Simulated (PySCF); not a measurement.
Gas-phase reaction: ZrCl2(OH)2 = ZrO2 + Cl2 + 2 H

Method: PySCF energies plus ideal-gas RRHO corrections (1 bar). † marks an energy on the PBE0/def2-TZVP geometry and frequencies; other levels use their own. MP2 and CCSD(T) freeze the core. Open shells (unrestricted): H (multiplicity 2); the rest are closed-shell singlets. Zr: scalar-relativistic def2 core potential, no spin-orbit coupling. ZrCl2(OH)2: computed as isolated molecules; such fragments, hydroxides, amides, oligomers or adducts are transient or little studied in the gas. MP2 isn't extrapolated to the basis-set limit. CCSD(T) isn't extrapolated to the basis-set limit. Warning, large T1 diagnostic: ZrO2 (CCSD(T)/def2-TZVPP†).

| level | ΔH°(298 K), kJ |
|---|---|
| BLYP/def2-TZVP† | 1204 |
| CCSD(T)/def2-TZVPP† | ___ |
| MP2/def2-SVP† | ___ |
| MP2/def2-TZVPP† | 1240 |
| PBE0/def2-QZVP† | ___ |
| PBE0/def2-TZVP | 1266 |

**Question.** What belongs in the gaps?

**Answer.** 
- CCSD(T)/def2-TZVPP†, ΔH°(298 K), kJ: 1297
- MP2/def2-SVP†, ΔH°(298 K), kJ: 1256
- PBE0/def2-QZVP†, ΔH°(298 K), kJ: 1271
